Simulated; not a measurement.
Sensitivity of a calculation on MgO (P6_3/mmc, 4 atoms in the cell) to its settings

```xyz
4
Lattice="3.5178 0.0000 0.0000 -1.7589 3.0465 0.0000 0.0000 0.0000 4.2156" Properties=species:S:1:pos:R:3 pbc="T T T"
Mg     1.7589     1.0155     3.1617
Mg     0.0000     2.0310     1.0539
O      1.7589     1.0155     1.0539
O      0.0000     2.0310     3.1617
```

Base run A: PBEsol, default PAW files made with PBE, self-consistent single point.

Its settings: basis.ecutwfc = 420 eV; kpoints.mp_grid.grid = 11 11 8; hamiltonian.xc = pbesol; hamiltonian.pseudopotentials = {kind: paw} (the program's default PAW files); scf.occupations.method = fixed.

The starting cell comes from a database of computed structures (which also holds hypothetical and non-ambient phases and stackings), without a prior relaxation at this level. Its lattice was rescaled by a random factor within 2.5 % of one. The program's pressure includes its estimate of the finite-basis (Pulay) stress.

ΔF is the free energy per atom less that of run A. 

Run A gave: pressure (GPa) -2.34; gap on the mesh (eV) 3.185; k-points 80.

Runs:
- B: kpoints.mp_grid.grid: 11 11 8 → 3 3 2
- C: kpoints.mp_grid.grid: 11 11 8 → 9 9 6
- D: scf.convergence.dr2_threshold: default (1e-07 eV) → 0.01 eV
- E: scf.mixing.algorithm: default (the program chose MSR1) → anderson; scf.mixing.beta: default → 0.9
- F: scf.mixing.algorithm: default (the program chose MSR1) → broyden

### Question
What does run B change against A?

### Answer
The free energy rises by 4.5 meV/atom, the pressure hardly changes (-2.34 to -2.36 GPa) and the gap on the mesh hardly changes (3.185 to 3.178 eV).

| run | ΔF (meV/atom) | pressure (GPa) | gap on the mesh (eV) | k-points |
|---|---|---|---|---|
| A | 0.00 | -2.34 | 3.185 | 80 |
| B | 4.5 | -2.36 | 3.178 | 6 |
| C | -0.01 | -2.34 | 3.185 | 48 |
| D | 0.00 | -2.34 | 3.185 | 80 |
| E | 0.00 | -2.34 | 3.184 | 80 |
| F | 0.00 | -2.34 | 3.184 | 80 |

Keys are those of the program.
